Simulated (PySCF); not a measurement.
Gas-phase reaction: 4 AlCl2NH2 → 4 AlHCl2 + N2 + 2 NH2

Energies from PySCF, thermal terms from the rigid-rotor harmonic-oscillator model, ideal gas at 1 bar. † marks an energy on the PBE0/def2-TZVP geometry and frequencies; other levels use their own. MP2 freezes the core. Open shells (unrestricted): NH2 (multiplicity 2); the rest are closed-shell singlets. B3LYP is the form with VWN-RPA correlation. AlCl2NH2, AlHCl2: computed as isolated molecules; such fragments, hydroxides, amides, oligomers or adducts are transient or little studied in the gas. MP2 isn't extrapolated to the basis-set limit; its ΔH°(298 K) is 845.8 kJ in def2-SVP and 932.0 kJ in def2-TZVPP. The harmonic model lacks anharmonicity and excited electronic states, which grow with temperature; levels with a mode under 35 cm⁻¹ are left out.

```csv
level,"ΔE electronic, kJ","ΔH°(298 K), kJ","ΔS°(298 K), J/K","ΔG°(1600 K), kJ"
B3LYP/def2-TZVP†,913,838,444,154
BLYP/def2-TZVP†,877,802,444,118
M06-2X/def2-TZVP†,1013,938,444,254
MP2/def2-SVP†,921,846,444,162
PBE0/def2-TZVP,963,888,444,204
r2SCAN/def2-TZVP†,969,893,444,210
LDA/def2-TZVP†,1165,1090,444,406
ωB97X-V/def2-TZVP†,957,882,444,198
```
ΔH° is lowest at BLYP/def2-TZVP† and highest at LDA/def2-TZVP†. No reference value is set beside these.
